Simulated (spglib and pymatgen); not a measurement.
## V$_{2}$CdO$_{6}$ structure problem

Space group Pbcn (No. 60); a = 14.382 Å, b = 5.855 Å, c = 4.970 Å, α = β = γ = 90.00°

```
atom  site  symmetry       x       y       z
----  ----  --------  ------  ------  ------
V       8d         1  0.3325  0.1827  0.2788
Cd      4c       .2.  0.0000  0.2180  0.2500
O       8d         1  0.2462  0.3491  0.1060
O       8d         1  0.5901  0.3803  0.1132
O       8d         1  0.1063  0.4220  0.4816
```

Primitive lattice vectors (Å):
```
14.3822   0.0000   0.0000
 0.0000   5.8552   0.0000
 0.0000   0.0000   4.9697
```

Compute the reciprocal basis b1, b2, b3 (a_i·b_j = 2π δ_ij).

rows in 1/Å:
```
0.4369  0.0000  0.0000
0.0000  1.0731  0.0000
0.0000  0.0000  1.2643
```

Zone volume 0.5927 Å⁻³.

How many irreducible k-points remain of a Γ-centred 2×4×6 mesh, with time reversal?

24 of 48.

The structure is the DFT-relaxed one (GGA, GGA+U or r2SCAN) of Materials Project entry mp-556313. (spglib and pymatgen; tolerance 0.01 Å.)
